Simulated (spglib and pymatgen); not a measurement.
```yaml
crystal:
  lattice:
    - [2.07941, 1.20055, 7.67020]
    - [-2.07941, 1.20055, 7.67020]
    - [0.00000, -2.40110, 7.67020]
  atoms:
    - { symbol: Rb, position: [0.00000, 0.00000, 0.00000] }
    - { symbol: Sm, position: [0.50000, 0.50000, 0.50000] }
    - { symbol: S, position: [0.23198, 0.23198, 0.23198] }
    - { symbol: S, position: [0.76802, 0.76802, 0.76802] }
```

Compute the reciprocal basis b1, b2, b3 (a_i·b_j = 2π δ_ij).

rows in 1/Å:
```
 1.5108   0.8723   0.2731
-1.5108   0.8723   0.2731
 0.0000  -1.7445   0.2731
```

Zone volume 2.159 Å⁻³.

How many irreducible k-points remain of a Γ-centred 10×10×10 mesh, with time reversal?

116 of 1000.

Structure: Materials Project mp-9364, relaxed with DFT. Worked out with spglib and pymatgen to 0.01 Å.
